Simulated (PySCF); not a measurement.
Gas-phase reaction: 3 CH3SiH2 + c-Si3H6 ⇌ 6 SiH3 + C3H3 (propargyl)

Method: PySCF energies (xtb for GFN2) plus ideal-gas RRHO corrections (1 bar). † marks an energy on the PBE0/def2-TZVP geometry and frequencies; other levels use their own. MP2 freezes the core. 6-31G* has spherical d functions here. Open shells (unrestricted): CH3SiH2 (multiplicity 2), SiH3 (multiplicity 2), C3H3 (propargyl) (multiplicity 2); the rest are closed-shell singlets. GFN2 has no spin-polarisation term. CH3SiH2, c-Si3H6: computed as isolated molecules; such fragments, hydroxides, amides, oligomers or adducts are transient or little studied in the gas. MP2 isn't extrapolated to the basis-set limit; its ΔH°(298 K) is 817.6 kJ in def2-SVP and 871.2 kJ in def2-TZVPP. The harmonic model lacks anharmonicity and excited electronic states, which grow with temperature; levels with a mode under 35 cm⁻¹ are left out. Internal rotation in CH3SiH2 is treated as a harmonic vibration of one conformer, which makes the entropy rough. Warning, spin contamination: C3H3 (propargyl) (HF/6-31G*, HF/def2-TZVP†, MP2/def2-TZVPP†).

| level | ΔE electronic, kJ | ΔH°(298 K), kJ | ΔS°(298 K), J/K | ΔG°(1800 K), kJ |
|---|---|---|---|---|
| BLYP/def2-TZVP† | 793 | 719 | 444 | -57 |
| GFN2-xTB | 611 | 541 | 439 | -236 |
| HF/6-31G* | 656 | 572 | 457 | -235 |
| HF/def2-TZVP† | 630 | 555 | 444 | -221 |
| M06-2X/def2-TZVP† | 900 | 825 | 444 | 49 |
| MP2/def2-TZVPP† | 946 | 871 | 444 | 96 |
| PBE/def2-SVP | 908 | 835 | 443 | 65 |
| PBE0/def2-QZVP† | 925 | 850 | 444 | 74 |
| LDA/def2-TZVP† | 1060 | 985 | 444 | 209 |
| ωB97M-V/def2-TZVP† | 926 | 851 | 444 | 75 |
ΔH° is lowest at GFN2-xTB and highest at LDA/def2-TZVP†. No reference value is set beside these.
